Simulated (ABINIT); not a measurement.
## Worked example: self-consistent single point of Al (Fm-3m, 1 atom in the cell) in ABINIT

Method: PBEsol, norm-conserving pseudopotentials (PseudoDojo nc-sr-04 PBEsol standard) (plane waves; ABINIT 10.0.3).

Input as run:

```
# Al, PseudoDojo nc-sr-04 PBEsol standard
pp_dirpath "./"
pseudos "Al.upf"
acell 3*1.0
rprim
        -0.0000000000    3.8381754886    3.8381754886
         3.8381754886   -0.0000000000    3.8381754886
         3.8381754886    3.8381754886   -0.0000000000
natom 1
ntypat 1
znucl 13
typat 1
xcart    0.0000000000    0.0000000000    0.0000000000
ecut 544 eV
ixc -116133
occopt 7
tsmear 0.00367493
nband 7
kptopt 1
ngkpt 14 14 14
nshiftk 1
shiftk 0 0 0
nstep 100
toldfe 1.0e-09
prtwf 0
prtden 0
enunit 1
```

Log, with long lists cut:

```
 Symmetries : space group Fm -3 m (#225); Bravais cF (face-center cubic)

 -outvars: echo values of preprocessed input variables --------
            acell      1.0000000000E+00  1.0000000000E+00  1.0000000000E+00 Bohr
             ecut      1.99916330E+01 Hartree
           enunit           1
              ixc     -116133
         kptrlatt       14    0    0      0   14    0      0    0   14
          kptrlen      7.59919976E+01
            natom           1
            nband           7
            ngfft          24      24      24
             nkpt         104
            nstep         100
             nsym          48
           ntypat           1
           occopt           7
            rprim     -0.0000000000E+00  3.8381754886E+00  3.8381754886E+00
                       3.8381754886E+00 -0.0000000000E+00  3.8381754886E+00
                       3.8381754886E+00  3.8381754886E+00 -0.0000000000E+00
          spgroup         225
           toldfe      1.00000000E-09 Hartree
           tsmear      3.67493000E-03 Hartree
            typat      1
            znucl       13.00000

== DATASET  1 ==================================================================

 Real(R)+Recip(G) space primitive vectors, cartesian coordinates (Bohr,Bohr^-1):
 R(1)=  0.0000000  3.8381755  3.8381755  G(1)= -0.1302702  0.1302702  0.1302702
 R(2)=  3.8381755  0.0000000  3.8381755  G(2)=  0.1302702 -0.1302702  0.1302702
 R(3)=  3.8381755  3.8381755  0.0000000  G(3)=  0.1302702  0.1302702 -0.1302702
 Unit cell volume ucvol=  1.1308486E+02 bohr^3
 Angles (23,13,12)=  6.00000000E+01  6.00000000E+01  6.00000000E+01 degrees

 getcut: wavevector=  0.0000  0.0000  0.0000  ngfft=  24  24  24
         ecut(hartree)=     19.992   => boxcut(ratio)=   2.19676

12 -116133 2 -1 1876                          pspcod,pspxc,lmax,lloc,mmax
     nproj     2     2     2

   2.05527892E+00                                ecore*ucvol(ha*bohr**3)

_setup2: Arith. and geom. avg. npw (full set) are     482.792     482.759

--- !BeginCycle
solver: {iscf: 7, nstep: 100, nline: 4, wfoptalg: 0, }
tolerances: {toldfe: 1.00E-09, }
...

     iter   Etot(hartree)      deltaE(h)  residm     vres2
 ETOT  1  -2.3185018974471    -2.319E+00 4.007E-02 9.984E-01
 ETOT  2  -2.3196533605594    -1.151E-03 9.096E-03 4.627E-02
 ETOT  3  -2.3196588485683    -5.488E-06 2.110E-03 1.313E-04
 ETOT  4  -2.3196588703041    -2.174E-08 6.261E-04 3.906E-07
 ETOT  5  -2.3196588703668    -6.265E-11 5.513E-04 3.191E-09
 ETOT  6  -2.3196588703673    -5.751E-13 4.199E-04 6.767E-12

 At SCF step    6, etot is converged :
  for the second time, diff in etot=  5.751E-13 < toldfe=  1.000E-09

 Cartesian components of stress tensor (hartree/bohr^3)
  sigma(1 1)=  1.02405831E-04  sigma(3 2)=  0.00000000E+00
  sigma(2 2)=  1.02405831E-04  sigma(3 1)=  0.00000000E+00
  sigma(3 3)=  1.02405831E-04  sigma(2 1)=  0.00000000E+00

 ----iterations are completed or convergence reached----

 reduced coordinates (array xred) for    1 atoms
       0.000000000000      0.000000000000      0.000000000000
 cartesian forces (eV/Angstrom) at end:
    1     -0.00000000000000    -0.00000000000000    -0.00000000000000
 frms,max,avg= 0.0000000E+00 0.0000000E+00   0.000E+00  0.000E+00  0.000E+00 e/A
 length scales=  1.000000000000  1.000000000000  1.000000000000 bohr
              =  0.529177208590  0.529177208590  0.529177208590 angstroms
 Fermi (or HOMO) energy (eV) =   7.51714   Average Vxc (eV)=  -9.87638
 Eigenvalues (   eV  ) for nkpt= 104  k points:
 kpt#   1, nband=  7, wtk=  0.00036, kpt=  0.0000  0.0000  0.0000 (reduced coord)
  -3.47747   20.06836   20.06836   20.06836   21.39318   21.39318   21.39318
 prteigrs : prtvol=0 or 1, do not print more k-points.

--- !EnergyTerms
comment             : Components of total free energy in Hartree
kinetic             :  8.47076385764156E-01
hartree             :  3.52577456557400E-03
xc                  : -1.07832489265069E+00
Ewald energy        : -2.68771964632574E+00
psp_core            :  1.81746597838844E-02
local_psp           :  1.67257104434849E-01
non_local_psp       :  4.10447878385077E-01
internal            : -2.31956273604289E+00
'-kT*entropy'       : -9.61343244517128E-05
total_energy        : -2.31965887036734E+00
total_energy_eV     : -6.31211279458196E+01
band_energy         :  3.49413817356576E-01
...

-Cartesian components of stress tensor (GPa)         [Pressure= -3.0129E+00 GPa]
- sigma(1 1)=  3.01288306E+00  sigma(3 2)=  0.00000000E+00
- sigma(2 2)=  3.01288306E+00  sigma(3 1)=  0.00000000E+00
- sigma(3 3)=  3.01288306E+00  sigma(2 1)=  0.00000000E+00

 Calculation completed.
```

The run converged in 6 iterations.

The starting cell has typed, rounded lattice constants, without a prior relaxation at this level. Its lattice was rescaled by up to half a per cent. With a pressure of about -3 GPa the cell is away from its equilibrium volume at this level.
